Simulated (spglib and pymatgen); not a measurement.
A powder of PrMgIn is hexagonal.

Simulated powder pattern, Cu Kα, λ = 1.54184 Å (kinematic, ideal powder, no thermal factors, no anomalous dispersion; the 18 strongest lines at most, above 1 %, up to 2θ = 90°):

```json
[
 {"2θ (°)": "18.49", "I/Imax (%)": "10"},
 {"2θ (°)": "22.97", "I/Imax (%)": "22"},
 {"2θ (°)": "26.58", "I/Imax (%)": "21"},
 {"2θ (°)": "29.65", "I/Imax (%)": "56"},
 {"2θ (°)": "32.58", "I/Imax (%)": "100"},
 {"2θ (°)": "35.41", "I/Imax (%)": "16"},
 {"2θ (°)": "37.49", "I/Imax (%)": "25"},
 {"2θ (°)": "40.23", "I/Imax (%)": "18"},
 {"2θ (°)": "40.34", "I/Imax (%)": "17"},
 {"2θ (°)": "46.92", "I/Imax (%)": "12"},
 {"2θ (°)": "48.96", "I/Imax (%)": "13"},
 {"2θ (°)": "52.52", "I/Imax (%)": "10"},
 {"2θ (°)": "52.78", "I/Imax (%)": "18"},
 {"2θ (°)": "56.24", "I/Imax (%)": "12"},
 {"2θ (°)": "61.55", "I/Imax (%)": "11"},
 {"2θ (°)": "63.26", "I/Imax (%)": "12"},
 {"2θ (°)": "63.49", "I/Imax (%)": "15"},
 {"2θ (°)": "64.56", "I/Imax (%)": "13"}
]
```

Q: Assign Miller indices and find the cell.

A: Centring P, a = b = 7.745 Å, c = 4.797 Å, α = β = 90.00°, γ = 120.00°. Lines: 18.49° (0001), 22.97° (1 1 -2 0), 26.58° (2 0 -2 0), 29.65° (1 1 -2 1), 32.58° (2 0 -2 1), 35.41° (2 1 -3 0), 37.49° (0002), 40.23° (2 1 -3 1), 40.34° (3 0 -3 0), 46.92° (2 2 -4 0), 48.96° (3 1 -4 0), 52.52° (2 1 -3 2), 52.78° (3 1 -4 1), 56.24° (3 0 -3 2), 61.55° (2 2 -4 2), 63.26° (3 1 -4 2), 63.49° (3 2 -5 1), 64.56° (2 0 -2 3). The structure behind the pattern has space group P-62m (No. 189); the lines alone need not fix it.

The structure is the DFT-relaxed one (GGA, GGA+U or r2SCAN) of Materials Project entry mp-1205949. Worked out with spglib and pymatgen to 0.01 Å.
